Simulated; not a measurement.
This concerns the energy of the reaction as written. Reaction: 2 Ti (hcp) + 1/2 N2 (gas) + O2 (gas) → cell A. The sign is products less reactants.

Cell A: a stack of composition Ti2NO2 on the in-plane vectors of Ti (hcp, P6₃/mmc) (0001), but not a cut of that crystal, 5 atoms, hexagonal cell of 2.94 Å (7.5 Å²), symmetry P-3m1 within 0.02 Å, 4.5 Å thick under 16 Å of vacuum, so it may be strained; planes from bottom to top: O | Ti | N | Ti | O; foreign atoms: N bound to 6 Ti at 2.12 Å; two times O bound to 3 Ti at 1.95 Å; a model cell; partly filled levels (a metallic host or states in the gap) with PBE; spin state with PBE: run without spin, k-point mesh 18×18×1.
```yaml
crystal:
  lattice:
    - [2.93985, 0.00000, 0.00000]
    - [1.46993, 2.54599, 0.00000]
    - [0.00000, 0.00000, 20.27492]
  atoms:
    - { symbol: N, position: [0.00000, 0.00000, 0.50000] }
    - { symbol: Ti, position: [0.33333, 0.33333, 0.56288] }
    - { symbol: Ti, position: [0.66667, 0.66667, 0.43712] }
    - { symbol: O, position: [0.66667, 0.66667, 0.61073] }
    - { symbol: O, position: [0.33333, 0.33333, 0.38927] }
```

Reference: Ti (hcp, P6₃/mmc), 2 atoms in the cell, the relaxed perfect crystal repeated, atoms not moved again; spin state with PBE: run without spin, k-point mesh 18×18×10 on the run's own vectors.

Reference: an isolated N2 molecule (singlet) in a box of 11 × 11 × 13 Å.

Reference: an isolated O2 molecule (triplet) in a box of 11 × 11 × 13 Å.

Plane-wave PAW calculations with the program, its default PAW set, cutoff 420 eV, 500 eV for r2SCAN. The structures are at rest with PBE, within the held lattices; other levels are single points on them. Neutral cells; Fermi-Dirac smearing of at most 0.10 eV in the solids, energies taken to zero width. The lattices are those relaxed with PBE or held as stated, so at other levels the solids can be strained, which adds to the spread. A dispersion term (D3(BJ), or D4 for r2SCAN) was computed beside these levels and is taken off wherever the name lacks it. Static lattices, no vibrational contributions. Cells are local rest points, mostly with their start's symmetry. No correction for cell size. Cell A has symmetry P-3m1 within 0.02 Å and got no random move, so less symmetric positions, which may lie lower, weren't tried.

What is the computed value (r2SCAN)?

-13.12 eV, for 2 Ti (hcp) + 1/2 N2 (gas) + O2 (gas) → cell A.

How does the value move with the functional?


```tsv
Method	value (eV)	less r2SCAN
PBE	-11.91	1.21
```

The levels shown span 1.21 eV, from r2SCAN (-13.12) to PBE (-11.91).
